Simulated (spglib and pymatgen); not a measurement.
# RbScBr₃ in P6₃/mmc

Space group P6₃/mmc (No. 194); a = b = 7.751 Å, c = 6.140 Å, α = β = 90.00°, γ = 120.00°

```
atom  site  symmetry       x       y       z
----  ----  --------  ------  ------  ------
Rb      2d      -6m2  0.6667  0.3333  0.2500
Sc      2a      -3m.  0.0000  0.0000  0.0000
Br      6h       mm2  0.1695  0.3389  0.2500
```

The cell is strained by -2 % along [111]; perpendicular directions and fractional coordinates are kept.

Task: Which space group has the crystal after this change?

Result: Monoclinic, point group 2/m (order 4, from 24), Pearson symbol mS20. (No energy is implied.) Sites in one of the equivalent settings:

Space group C2/c (No. 15); a = 7.6563 Å, b = 13.4254 Å, c = 6.0928 Å, α = 90.00°, β = 91.13°, γ = 90.00°

```csv
atom,site,symmetry,x,y,z
Rb,4e,2,0.0000,0.6667,0.2500
Sc,4a,-1,0.0000,0.0000,0.0000
Br,8f,1,0.2458,0.4153,0.2500
Br,4e,2,0.0000,0.1695,0.2500
```

Coordinates from mp-1206561 of the Materials Project (computed, not measured). Analysis: spglib and pymatgen, 0.01 Å.
